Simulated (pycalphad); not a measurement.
All values are pycalphad results on the COST 507 light-alloy database (1999) (1 atm), not direct measurements. The database dates from 1999; later assessments differ in places, in temperatures and in the compounds included.

**Question.** How does the equilibrium phase assembly of Sn-0.25Al (at.%) change on cooling from 650 K to 300 K?

**Answer.** 
| T (K) | phases above | phases below |
|---|---|---|
| 504.7 | LIQUID | BCT_A5 + LIQUID |
| 504.4 | BCT_A5 + LIQUID | BCT_A5 |
| 407.1 | BCT_A5 | BCT_A5 + FCC_A1 |
Changes were sought between steps of 10 K, so a narrower field can be missed.

FCC_A1 is fcc; BCT_A5 is bct (Sn).
